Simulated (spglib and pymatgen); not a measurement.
```cif
data_Er3Li3Se6
_chemical_formula_sum 'Li3 Er3 Se6'
_space_group_name_H-M_alt 'R-3m :H'
_space_group_IT_number 166
_space_group_name_Hall '-R 3 2"'
_cell_length_a 4.01669
_cell_length_b 4.01669
_cell_length_c 19.32665
_cell_angle_alpha 90.000
_cell_angle_beta 90.000
_cell_angle_gamma 120.000
loop_
_atom_site_label
_atom_site_type_symbol
_atom_site_symmetry_multiplicity
_atom_site_Wyckoff_symbol
_atom_site_fract_x
_atom_site_fract_y
_atom_site_fract_z
_atom_site_occupancy
Li1 Li 3 b 0.00000 0.00000 0.50000 1
Er1 Er 3 a 0.00000 0.00000 0.00000 1
Se1 Se 6 c 0.00000 0.00000 0.24965 1
```

Question: With the formal charges Li +1, Er +3, Se -2, give the electrostatic site potentials and the Ewald energy per formula unit.

Answer: Ewald energy -75.78 eV per LiErSe2 (-7312 kJ/mol). Potentials: Li (3b) -13.27 V, Er (3a) -22.37 V, Se (6c) 17.79 V (zero of potential: the cell average). This is the point-charge term alone, without repulsion, polarisation or covalency.

Structure: Materials Project mp-15797, relaxed with DFT. By spglib and pymatgen, symprec 0.01 Å.
